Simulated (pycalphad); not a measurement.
# Effect of Cu content in Ni-Cu

CALPHAD calculation (pycalphad, COST 507 light-alloy database (1999)), 1 atm. These are 1990s assessments: newer ones move some temperatures and phases. Amounts are mole fractions of atoms. Diffusion is slow at the low end, where real alloys seldom reach equilibrium.

One of these alloys has its liquidus at 1710 K, its solidus at 1704 K, and holds FCC_A1 1.00 at 800 K. Which?
(A) Ni-8.36Cu (at.%)
(B) Ni-1.04Cu (at.%)
(C) Ni-0.52Cu (at.%)
(D) Ni-6.27Cu (at.%)
(E) Ni-2.09Cu (at.%)

D, Ni-6.27Cu (at.%). The others: Ni-0.52Cu (at.%), liquidus 1727, solidus 1726; Ni-1.04Cu (at.%), liquidus 1725, solidus 1724; Ni-2.09Cu (at.%), liquidus 1722, solidus 1720; Ni-8.36Cu (at.%), liquidus 1704, solidus 1696

FCC_A1 is fcc.
